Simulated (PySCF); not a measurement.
SMILES OC(CCC#N)=O (C₄H₅NO₂) (GFN2-xTB optimised geometry):

```
12

N      2.328    -2.414     0.008
C      1.933    -1.342     0.004
C      1.419     0.003     0.000
C     -0.112     0.003     0.000
C     -0.653     1.413     0.000
O      0.008     2.414     0.004
O     -1.990     1.421    -0.005
H      1.794     0.524    -0.885
H      1.793     0.530     0.882
H     -0.504    -0.513     0.880
H     -0.504    -0.513    -0.879
H     -2.328     2.330    -0.005
```

Computed with PySCF with PBE/def2-TZVP.

Task: What are the frontier orbital energies and the dipole moment?

Result: HOMO-2 -8.23 eV, HOMO-1 -8.12 eV, HOMO -7.00 eV, LUMO -1.45 eV, LUMO+1 -0.55 eV; dipole moment 3.83 D.

On the same geometry PBE0/def2-TZVP in PySCF gives HOMO-2 -9.62 eV, HOMO-1 -9.51 eV, HOMO -8.68 eV, LUMO -0.31 eV, LUMO+1 0.38 eV; dipole moment 3.82 D.

Meta-Löwdin charges at PBE/def2-TZVP: N1 -0.22, C2 0.10, C3 -0.23, C4 -0.25, C5 0.49, O6 -0.43, O7 -0.44, H8 0.16, H9 0.16, H10 0.15, H11 0.15, H12 0.36.
